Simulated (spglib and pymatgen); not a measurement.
## Tl$_{2}$Pt$_{3}$ in P6₃/mmc

Space group P6₃/mmc (No. 194); a = b = 5.692 Å, c = 14.034 Å, α = β = 90.00°, γ = 120.00°

```
atom  site  symmetry       x       y       z
----  ----  --------  ------  ------  ------
Tl      2b      -6m2  0.0000  0.0000  0.2500
Tl      2c      -6m2  0.3333  0.6667  0.2500
Tl      4f       3m.  0.6667  0.3333  0.0927
Pt     12k       .m.  0.1661  0.3322  0.0862
```

Describe the stacking of atomic layers parallel to (101) and the surface mesh of an ideal cut.

Surface mesh 5.692 Å × 15.145 Å, angle 100.8°, area 84.67 Å². The stacking repeats (up to a lateral shift) every 4.651 Å. Layers (atoms within 0.1 Å grouped), per mesh:

```json
[
 {"layer": "1", "height (Å)": "0.02", "atoms": "Pt3 Tl2", "gap to next (Å)": "0.79"},
 {"layer": "2", "height (Å)": "0.81", "atoms": "Pt Tl", "gap to next (Å)": "0.72"},
 {"layer": "3", "height (Å)": "1.54", "atoms": "Tl Pt", "gap to next (Å)": "0.79"},
 {"layer": "4", "height (Å)": "2.33", "atoms": "Tl2 Pt3", "gap to next (Å)": "0.79"},
 {"layer": "5", "height (Å)": "3.12", "atoms": "Tl Pt2", "gap to next (Å)": "0.75"},
 {"layer": "6", "height (Å)": "3.88", "atoms": "Pt2 Tl", "gap to next (Å)": "0.79"}
]
```

Coordinates from mp-30853 of the Materials Project (computed, not measured). Worked out with spglib and pymatgen to 0.01 Å.
